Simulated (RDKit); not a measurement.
Input for RDKit: UFF on CH3NO (SMILES NC=O).

```python
from rdkit import Chem
from rdkit.Chem import AllChem, rdDetermineBonds

blocks = [
'''6

N    -0.62419764   -0.73527313    3.55801575
C     0.34040075    0.17946393    3.80452572
O     0.96127769    0.78213046    2.95434026
H    -0.86569879   -0.95057593    2.60108969
H    -1.10271392   -1.19928458    4.30930742
H     0.51764347    0.33288290    4.88445745
''',
]
mol = None
for b in blocks:
    f = Chem.MolFromXYZBlock(b)
    rdDetermineBonds.DetermineBonds(f, charge=0)
    mol = f if mol is None else Chem.CombineMols(mol, f)
Chem.SanitizeMol(mol)
print(Chem.MolToSmiles(Chem.RemoveHs(mol)))
ff = AllChem.UFFGetMoleculeForceField(mol, vdwThresh=100.0, ignoreInterfragInteractions=False)
e = ff.CalcEnergy()
print(f'UFF energy {e:.6f} kcal/mol')
```

Program output:

```
NC=O
UFF energy 9.180361 kcal/mol
```

The run finished.

Cost: roughly 0.020 core-seconds.
